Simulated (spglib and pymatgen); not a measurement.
Film: LuAl2, Fd-3m, origin choice 1 (No. 227), a = b = c = 7.7123 Å, α = β = γ = 90.00°.

Substrate: Al2O3, R-3c, hexagonal axes (No. 167), a = b = 4.8050 Å, c = 13.1162 Å, α = β = 90.00°, γ = 120.00°; face (100).

**Question.** How well do low-index faces of LuAl2 match Al2O3 (100)? Give a small common cell within about 3 % in length and 1 % in angle.

**Answer.** One answer among several that fit: lattice matching after Zur and McGill, cells up to 250 Å², about 3 % in length and 1 % in angle, strain as put on the film; geometry alone, chemistry at the interface ignored.

```json
[
 {"film face": "(001)", "film meshes": "none", "substrate meshes": "–", "area (Å²)": "–", "side 1 (Å)": "–", "side 2 (Å)": "–", "angle (°)": "–", "strain 1 (%)": "–", "strain 2 (%)": "–"},
 {"film face": "(110)", "film meshes": "3", "substrate meshes": "2", "area (Å²)": "126.0", "side 1 (Å)": "9.61", "side 2 (Å)": "13.12", "angle (°)": "90.0", "strain 1 (%)": "+1.7", "strain 2 (%)": "-1.8"},
 {"film face": "(111)", "film meshes": "none", "substrate meshes": "–", "area (Å²)": "–", "side 1 (Å)": "–", "side 2 (Å)": "–", "angle (°)": "–", "strain 1 (%)": "–", "strain 2 (%)": "–"},
 {"film face": "(211)", "film meshes": "none", "substrate meshes": "–", "area (Å²)": "–", "side 1 (Å)": "–", "side 2 (Å)": "–", "angle (°)": "–", "strain 1 (%)": "–", "strain 2 (%)": "–"}
]
```

Al2O3: Coordinates from mp-1143 of the Materials Project (computed, not measured).

The structure is the DFT-relaxed one (GGA, GGA+U or r2SCAN) of Materials Project entry mp-1234. By spglib and pymatgen, symprec 0.01 Å.
